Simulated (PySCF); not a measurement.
Gas-phase reaction: SnF₂ + 2 H₂ → SnH₄ + 2 F

Method: PySCF energies plus ideal-gas RRHO corrections (1 bar). † marks an energy on the PBE0/def2-TZVP geometry and frequencies. MP2 freezes the core. Open shells (unrestricted): F (multiplicity 2); the rest are closed-shell singlets. Spin-orbit splitting is ignored; it lowers the true energy and changes the entropy of F. Sn: scalar-relativistic def2 core potential, no spin-orbit coupling. MP2 isn't extrapolated to the basis-set limit.

MP2/def2-TZVPP† gives ΔH°(298 K) = 867 kJ.

**Question.** What do ωB97M-V/def2-TZVP†, BLYP/def2-TZVP†, PBE0/def2-SVP† give?

**Answer.** ωB97M-V/def2-TZVP†: 821 kJ; BLYP/def2-TZVP†: 894 kJ; PBE0/def2-SVP†: 755 kJ. For scale, ΔH°(298 K) is 867 kJ at this level, 821 kJ at ωB97M-V/def2-TZVP†, and runs from 538 to 949 kJ over the 18 levels computed.
